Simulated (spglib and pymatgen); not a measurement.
**TbScS3 in Pnma**

Space group Pnma (No. 62); a = 7.0216 Å, b = 9.5279 Å, c = 6.3895 Å, α = 90.00°, β = 90.00°, γ = 90.00°

```
atom  site  symmetry       x       y       z
----  ----  --------  ------  ------  ------
Tb      4c       .m.  0.1002  0.2500  0.0402
Sc      4b        -1  0.0000  0.0000  0.5000
S       8d         1  0.3154  0.0704  0.3239
S       4c       .m.  0.0470  0.7500  0.3568
```

The cell is strained by -2 % along [010]; perpendicular directions and fractional coordinates are kept.

Problem. What space group results, and how do the sites split?

Solution. Orthorhombic, point group mmm (order 8, from 8), Pearson symbol oP20. Sites in one of the equivalent settings:

Space group Pnma (No. 62); a = 7.022 Å, b = 9.337 Å, c = 6.390 Å, α = β = γ = 90.00°

| atom | site | symmetry | x | y | z |
|---|---|---|---|---|---|
| Tb | 4c | .m. | 0.1002 | 0.2500 | 0.0402 |
| Sc | 4b | -1 | 0.0000 | 0.0000 | 0.5000 |
| S | 8d | 1 | 0.3154 | 0.0704 | 0.3239 |
| S | 4c | .m. | 0.0470 | 0.7500 | 0.3568 |

Coordinates from mp-1188262 of the Materials Project (computed, not measured). Analysis: spglib and pymatgen, 0.01 Å.
